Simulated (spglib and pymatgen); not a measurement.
**Lu$_{8}$In$_{3}$Co structure problem**

Space group P6₃mc (No. 186); a = 10.1502 Å, b = 10.1502 Å, c = 6.8495 Å, α = 90.00°, β = 90.00°, γ = 120.00°

```csv
atom,site,symmetry,x,y,z
Lu,6c,.m.,0.0668,0.5334,0.0231
Lu,6c,.m.,0.3577,0.1789,0.2310
Lu,2b,3m.,0.3333,0.6667,0.4091
Lu,2a,3m.,0.0000,0.0000,0.0049
In,6c,.m.,0.1635,0.3270,0.2691
Co,2b,3m.,0.6667,0.3333,0.2945
```

Which lines does a powder of this crystal give with Cu Kα radiation (λ = 1.54184 Å)?

Simulated powder pattern, Cu Kα, λ = 1.54184 Å (kinematic, ideal powder, no thermal factors, no anomalous dispersion; the 30 strongest lines at most, above 1 %, up to 2θ = 90°):

```json
[
 {"2θ (°)": "24.06", "d (Å)": "3.699", "I/Imax (%)": "5.9", "hkl": "(2 0 -2 1)"},
 {"2θ (°)": "29.89", "d (Å)": "2.989", "I/Imax (%)": "36", "hkl": "(2 1 -3 1)"},
 {"2θ (°)": "31.51", "d (Å)": "2.839", "I/Imax (%)": "20", "hkl": "(1 1 -2 2)"},
 {"2θ (°)": "33.16", "d (Å)": "2.701", "I/Imax (%)": "100", "hkl": "(2 0 -2 2)"},
 {"2θ (°)": "33.26", "d (Å)": "2.694", "I/Imax (%)": "19", "hkl": "(3 0 -3 1)"},
 {"2θ (°)": "35.37", "d (Å)": "2.538", "I/Imax (%)": "94", "hkl": "(2 2 -4 0)"},
 {"2θ (°)": "37.72", "d (Å)": "2.385", "I/Imax (%)": "5.9", "hkl": "(2 1 -3 2)"},
 {"2θ (°)": "40.52", "d (Å)": "2.226", "I/Imax (%)": "7.9", "hkl": "(3 0 -3 2)"},
 {"2θ (°)": "40.83", "d (Å)": "2.210", "I/Imax (%)": "8.2", "hkl": "(1 0 -1 3)"},
 {"2θ (°)": "44.43", "d (Å)": "2.039", "I/Imax (%)": "5.1", "hkl": "(2 2 -4 2)"},
 {"2θ (°)": "46.97", "d (Å)": "1.935", "I/Imax (%)": "4.4", "hkl": "(3 2 -5 1)"},
 {"2θ (°)": "49.27", "d (Å)": "1.850", "I/Imax (%)": "19", "hkl": "(4 0 -4 2)"},
 {"2θ (°)": "49.34", "d (Å)": "1.847", "I/Imax (%)": "6.6", "hkl": "(4 1 -5 1)"},
 {"2θ (°)": "53.51", "d (Å)": "1.712", "I/Imax (%)": "7.1", "hkl": "(0004)"},
 {"2θ (°)": "53.84", "d (Å)": "1.703", "I/Imax (%)": "8.6", "hkl": "(5 0 -5 1)"},
 {"2θ (°)": "54.86", "d (Å)": "1.674", "I/Imax (%)": "10", "hkl": "(4 1 -5 2)"},
 {"2θ (°)": "55.11", "d (Å)": "1.666", "I/Imax (%)": "4.6", "hkl": "(3 1 -4 3)"},
 {"2θ (°)": "61.10", "d (Å)": "1.517", "I/Imax (%)": "7.8", "hkl": "(3 3 -6 2)"},
 {"2θ (°)": "61.33", "d (Å)": "1.511", "I/Imax (%)": "16", "hkl": "(3 2 -5 3)"},
 {"2θ (°)": "62.10", "d (Å)": "1.495", "I/Imax (%)": "12", "hkl": "(4 2 -6 2)"},
 {"2θ (°)": "63.50", "d (Å)": "1.465", "I/Imax (%)": "9.6", "hkl": "(6 0 -6 0)"},
 {"2θ (°)": "65.79", "d (Å)": "1.419", "I/Imax (%)": "15", "hkl": "(2 2 -4 4)"},
 {"2θ (°)": "67.99", "d (Å)": "1.379", "I/Imax (%)": "7.8", "hkl": "(5 2 -7 1)"},
 {"2θ (°)": "72.24", "d (Å)": "1.308", "I/Imax (%)": "4.3", "hkl": "(2 0 -2 5)"},
 {"2θ (°)": "74.83", "d (Å)": "1.269", "I/Imax (%)": "4.8", "hkl": "(4 4 -8 0)"},
 {"2θ (°)": "81.67", "d (Å)": "1.179", "I/Imax (%)": "5.2", "hkl": "(5 3 -8 2)+(7 0 -7 2)"},
 {"2θ (°)": "83.24", "d (Å)": "1.161", "I/Imax (%)": "4.7", "hkl": "(5 1 -6 4)"},
 {"2θ (°)": "88.49", "d (Å)": "1.105", "I/Imax (%)": "5.3", "hkl": "(2 0 -2 6)"},
 {"2θ (°)": "88.75", "d (Å)": "1.102", "I/Imax (%)": "5.1", "hkl": "(7 1 -8 2)"},
 {"2θ (°)": "88.96", "d (Å)": "1.100", "I/Imax (%)": "4.3", "hkl": "(7 0 -7 3)+(5 3 -8 3)"}
]
```

The structure is the DFT-relaxed one (GGA, GGA+U or r2SCAN) of Materials Project entry mp-1190756. By spglib and pymatgen, symprec 0.01 Å.
